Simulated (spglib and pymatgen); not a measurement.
# CaZn3Ni2 structure problem

A powder of CaZn₃Ni₂ is hexagonal.

Simulated powder pattern, Co Kα, λ = 1.79026 Å (kinematic, ideal powder, no thermal factors, no anomalous dispersion; the 18 strongest lines at most, above 1 %, up to 2θ = 90°):

```
2θ (°)  I/Imax (%)
------  ----------
23.14           67
37.45           27
40.65           16
44.48           34
47.29           40
48.71          100
52.80           49
54.59           97
55.18           11
58.39           11
60.62           15
73.57           20
76.65           12
79.79          8.3
84.54           11
85.99          8.1
88.01           14
89.55           11
```

### Question
Assign Miller indices and find the cell.

### Answer
Centring P, a = b = 8.927 Å, c = 4.026 Å, α = β = 90.00°, γ = 120.00°. Lines: 23.14° (1 1 -2 0), 37.45° (2 0 -2 1), 40.65° (3 0 -3 0), 44.48° (2 1 -3 1), 47.29° (2 2 -4 0), 48.71° (3 0 -3 1), 52.80° (0002), 54.59° (2 2 -4 1), 55.18° (4 0 -4 0), 58.39° (1 1 -2 2), 60.62° (3 2 -5 0), 73.57° (2 2 -4 2), 76.65° (5 0 -5 1), 79.79° (3 3 -6 1), 84.54° (3 2 -5 2), 85.99° (5 1 -6 1), 88.01° (6 0 -6 0), 89.55° (4 3 -7 0). The structure behind the pattern has space group P6/mmm (No. 191); the lines alone need not fix it.

Coordinates from mp-542953 of the Materials Project (computed, not measured). (spglib and pymatgen; tolerance 0.01 Å.)
